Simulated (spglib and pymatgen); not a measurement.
Simulated powder pattern, Cu Kα, λ = 1.54184 Å (kinematic, ideal powder, no thermal factors, no anomalous dispersion; the 14 strongest lines at most, above 1 %, up to 2θ = 90°):

```json
[
 {"2θ (°)": "18.43", "I/Imax (%)": "23"},
 {"2θ (°)": "26.18", "I/Imax (%)": "20"},
 {"2θ (°)": "27.53", "I/Imax (%)": "100"},
 {"2θ (°)": "29.33", "I/Imax (%)": "35"},
 {"2θ (°)": "35.92", "I/Imax (%)": "32"},
 {"2θ (°)": "37.36", "I/Imax (%)": "21"},
 {"2θ (°)": "41.22", "I/Imax (%)": "16"},
 {"2θ (°)": "44.99", "I/Imax (%)": "37"},
 {"2θ (°)": "47.03", "I/Imax (%)": "15"},
 {"2θ (°)": "51.40", "I/Imax (%)": "14"},
 {"2θ (°)": "55.66", "I/Imax (%)": "14"},
 {"2θ (°)": "56.84", "I/Imax (%)": "12"},
 {"2θ (°)": "71.57", "I/Imax (%)": "13"},
 {"2θ (°)": "78.79", "I/Imax (%)": "13"}
]
```

Task: To which candidate does the pattern belong?
(A) CaSe, Fm-3m (No. 225), a = b = c = 5.9405 Å, α = β = γ = 90.00°
(B) CaC2, C2/c (No. 15), a = 6.5957 Å, b = 4.1626 Å, c = 7.3841 Å, α = γ = 90.00°, β = 107.32°
(C) CaC2, I4/mmm (No. 139), a = b = 3.8686 Å, c = 6.4042 Å, α = β = γ = 90.00°
(D) CaBr2, P4₂/mnm (No. 136), a = b = 6.8081 Å, c = 4.3799 Å, α = β = γ = 90.00°

Result: D, CaBr2, P4₂/mnm (No. 136), a = b = 6.8081 Å, c = 4.3799 Å, α = β = γ = 90.00°

Other candidates: CaC2, DFT-relaxed, Materials Project mp-2482; CaSe, DFT-relaxed, Materials Project mp-1415; CaC2, DFT-relaxed, Materials Project mp-1575.

The structure is the DFT-relaxed one (GGA, GGA+U or r2SCAN) of Materials Project entry mp-571166. (spglib and pymatgen; tolerance 0.01 Å.)
